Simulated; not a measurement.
**Moving the knobs of a GW run on C3N (honeycomb, ordered)**

A base run on C3N (honeycomb, ordered), then changed inputs.

Program: an electronic-structure code. Level of theory: G0W0 on PBE, plane waves, PAW; PAW set soft_1. Results are calculated unless marked as measured.

Report form: the programs' logs are mostly left out.

In doubt: GW ran without a cut-off Coulomb interaction for the vacuum (step 5), so the values of those runs are not to be relied on.

### 1. Starting point

The cell holds 8 atoms: 2 N and 6 C. Cell: a = 4.859 Å, b = 4.859 Å, c = 23.200 Å, α = 90.0°, β = 90.0°, γ = 120.0°. Vacuum lies along c.

The structure was relaxed with PBE. The runs that relaxed it are not among those shown. The Coulomb interaction is cut off across the vacuum.

### 2. The base run: 3×3×1 mesh, 151 empty bands, screening to 27 eV, PAW set soft_1 files

Now the one-shot GW correction: screening in the RPA, then the self-energy of the levels asked for. This step takes PAW set soft_1 files.

Input file input.yaml:

```yaml
crystal:
  lattice:
    - [4.8594418736, 0.0, 0.0]
    - [-2.4297209368, 4.2084001108, 0.0]
    - [0.0, 0.0, 23.2]
  atoms:
    - { symbol: "N", position: [0.3333333333, 0.6666666667, 0.5] }
    - { symbol: "N", position: [0.6666666667, 0.3333333333, 0.5] }
    - { symbol: C, position: [0.1666506101, 0.3333012201, 0.5] }
    - { symbol: C, position: [0.3333012201, 0.1666506101, 0.5] }
    - { symbol: C, position: [0.1666506101, 0.8333493899, 0.5] }
    - { symbol: C, position: [0.8333493899, 0.1666506101, 0.5] }
    - { symbol: C, position: [0.6666987799, 0.8333493899, 0.5] }
    - { symbol: C, position: [0.8333493899, 0.6666987799, 0.5] }
  periodic: [true, true, false]
kpoints:
  mp_grid: { grid: [3, 3, 1] }
hamiltonian:
  xc: pbe
  pseudopotentials: { kind: paw, paw: { folder: soft_1 } }
scf:
  occupations: { method: fixed }
gw:
  n_empty_bands: 151
  ecut_chi: 27.0
  qp_bands: [v2, c2]
  qp_kpoints: band_edges
  screening: { model: contour_deformation }
```

Launch:

```bash
> dft run input.yaml --threads 4 --pin off --max-ram 17510MiB --backend cpu --events-out ev --progress --plain --runs-dir out
```

Run time: 10 s. Hardware: 4 threads of Arm Neoverse V1, shared host; peak memory 0.91 GiB; 37 s of CPU time.

Numbers from this step:

```
bands summed                                 : 168
plane waves in the screening matrix          : 151
q-points in the mesh                         : 9
G0W0 gap on the mesh                         : 1.161 eV
k of the valence top                         : 0, 0.3333, 0
k of the conduction bottom                   : 0, 0, 0
starting gap on the mesh                     : 0.6101 eV
Z at the valence top                         : 0.6593
Z at the conduction bottom                   : 0.6761
least direct G0W0 gap on the computed points : 2.160 eV
```

The gap on the mesh goes from 0.61 eV to 1.16 eV, a correction of +0.55 eV. The program marks an edge row as in doubt. Between the two edge states, bare exchange in place of the xc potential would open the gap by 5.97 eV, and correlation takes back 5.42 eV.

### 3. Variant: frequency model

input.yaml, as its differences from that of step 2:

```diff
@@ -27,2 +27,2 @@
   qp_kpoints: band_edges
-  screening: { model: contour_deformation }
+  screening: { model: godby_needs }
```

It took 10 s on 4 threads; peak memory 0.9 GiB; 37 s of CPU time.

The G0W0 gap on the mesh is 1.318 eV.

Against the base:

```
        setting                 base       variant
frequency model  contour deformation  plasmon pole
```

```
                                    quantity  variant   base
                    starting gap on the mesh    0.610  0.610
                        G0W0 gap on the mesh    1.318  1.161
least direct G0W0 gap on the computed points    2.395  2.160
                        Z at the valence top    0.777  0.659
                  Z at the conduction bottom    0.785  0.676
```

### 4. Variant: taller cell

The cell differs from the one that the last finished run ended in (c 23.200 → 35.200 Å).

input.yaml, as its differences from that of step 3:

```diff
@@ -4,3 +4,3 @@
     - [-2.4297209368, 4.2084001108, 0.0]
-    - [0.0, 0.0, 23.2]
+    - [0.0, 0.0, 35.2]
   atoms:
@@ -23,3 +23,3 @@
 gw:
-  n_empty_bands: 151
+  n_empty_bands: 229
   ecut_chi: 27.0
@@ -27,2 +27,2 @@
   qp_kpoints: band_edges
-  screening: { model: godby_needs }
+  screening: { model: contour_deformation }
```

It took 26 s on 4 threads; peak memory 1.6 GiB; 97 s of CPU time.

The G0W0 gap on the mesh is 1.161 eV.

Against the base:

```
        setting  base  variant
    empty bands   151      229
cell height (Å)  23.2     35.2
```

```
                                    quantity  variant   base
                    starting gap on the mesh    0.610  0.610
                        G0W0 gap on the mesh    1.161  1.161
least direct G0W0 gap on the computed points    2.162  2.160
                        Z at the valence top    0.659  0.659
                  Z at the conduction bottom    0.676  0.676
```

### 5. Variant: repeated sheets, Coulomb interaction not cut

The cell differs from the one that the last finished run ended in (c 35.200 → 8.000 Å).

input.yaml, as its differences from that of step 4:

```diff
@@ -4,3 +4,3 @@
     - [-2.4297209368, 4.2084001108, 0.0]
-    - [0.0, 0.0, 35.2]
+    - [0.0, 0.0, 8.0]
   atoms:
@@ -14,3 +14,3 @@
     - { symbol: C, position: [0.8333493899, 0.6666987799, 0.5] }
-  periodic: [true, true, false]
+  periodic: [true, true, true]
 kpoints:
@@ -23,3 +23,3 @@
 gw:
-  n_empty_bands: 229
+  n_empty_bands: 52
   ecut_chi: 27.0
```

Elapsed: 2 s, on 4 threads; peak memory 0.35 GiB.

Against the base:

```
        setting               base  variant
    empty bands                151       52
cell height (Å)               23.2      8.0
Coulomb cut-off  across the vacuum     none
```

```
                                    quantity  variant   base
                    starting gap on the mesh    0.610  0.610
                        G0W0 gap on the mesh    1.112  1.161
least direct G0W0 gap on the computed points    2.122  2.160
                        Z at the valence top    0.680  0.659
                  Z at the conduction bottom    0.698  0.676
```

### 6. Summary of results

```yaml
base: 1.16 eV, 10 s
frequency_model: 1.32 eV, 10 s
taller_cell: 1.16 eV, 26 s
repeated_sheets_coulomb_interaction_not_cut: 1.11 eV, 2 s
```

In words: Frequency model: the gap moves by +0.16 eV. Taller cell: the gap moves by +0.00 eV and the time by a factor of 2.5. The variant differs from the base in empty bands and cell height together, so the change can't be laid to one of them. Repeated sheets, Coulomb interaction not cut: the gap moves by −0.05 eV and the time by a factor of 0.20; such settings are too crude to quote. The variant differs from the base in empty bands, cell height and Coulomb cut-off together, so the change can't be laid to one of them. All runs here use a coarse mesh and modest cutoffs; they test settings and are not final values. Mesh or cutoff lie under what a gap needs, so these runs test behaviour and cost; their gaps are not to be quoted. The mesh in the plane is coarse for a sheet; gap and any exciton binding can still move on denser ones. The program marks a band-edge row as in doubt, so the gap is less sure than its digits.

[Paths, hosts, dates, memory and timing lines, banners, echoed tables and standing remarks are left out of the program output.]

[Logs are printed without paths, hosts, clocks, repeated set-up lines and the standing remarks that a program may print on its own settings, such as how far it seeks lower states.]

[Runs of the session that timed out or met a known fault of the program may be left out.]

[Cells called generated may have been cut or substituted from an entry of the Crystallography Open Database or the Materials Project.]

[Hosts, paths, dates, database ids (printed as entryN), source tags and the programs' standing remarks are cut or masked in the printed files.]
